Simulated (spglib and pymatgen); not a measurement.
Simulated powder pattern, Fe Kα, λ = 1.93735 Å (kinematic, ideal powder, no thermal factors, no anomalous dispersion; the 14 strongest lines at most, above 1 %, up to 2θ = 90°):

| 2θ (°) | I/Imax (%) |
|---|---|
| 25.34 | 44 |
| 27.87 | 18 |
| 30.62 | 85 |
| 32.77 | 48 |
| 43.02 | 33 |
| 43.03 | 100 |
| 47.79 | 38 |
| 56.06 | 25 |
| 57.58 | 11 |
| 63.75 | 25 |
| 68.70 | 16 |
| 72.02 | 14 |
| 78.87 | 14 |
| 84.58 | 31 |

Task: To which candidate does the pattern belong?
(A) Ti(PS3)2, Fdd2 (No. 43), a = 7.9043 Å, b = 11.2227 Å, c = 21.1865 Å, α = β = γ = 90.00°
(B) BPO4, P3₁21 (No. 152), a = b = 4.4610 Å, c = 9.9120 Å, α = β = 90.00°, γ = 120.00°
(C) Ti3(BiO3)4, I4/mmm (No. 139), a = b = 3.8381 Å, c = 33.2418 Å, α = β = γ = 90.00°
(D) TiPO4, Cmcm (No. 63), a = 5.2834 Å, b = 8.0454 Å, c = 6.5907 Å, α = β = γ = 90.00°

Result: D, TiPO4, Cmcm (No. 63), a = 5.2834 Å, b = 8.0454 Å, c = 6.5907 Å, α = β = γ = 90.00°

Other candidates: Ti3(BiO3)4, DFT-relaxed, Materials Project mp-23335; BPO4, DFT-relaxed, Materials Project mp-11653; Ti(PS3)2, DFT-relaxed, Materials Project mp-13666.

Structure: Materials Project mp-5839, relaxed with DFT. Analysis: spglib and pymatgen, 0.01 Å.
